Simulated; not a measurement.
Dissociation curve of SMILES CC. The C1–H8 bond (C1 also carries C, H, H; H8 carries nothing else) is pulled apart rigidly from the PBE0/def2-TZVP optimised geometry.

Method: FIC MRCISD+Q on CASSCF(2,2)/cc-pVTZ, frozen core.

Task: Relative to R = 1.09 Å, what are the energies at R = 0.88, 1.35, 2.19, 3.27 Å?

Result: 26.3 kcal/mol at 0.88 Å, 15.9 kcal/mol at 1.35 Å, 88.7 kcal/mol at 2.19 Å, 112.3 kcal/mol at 3.27 Å.
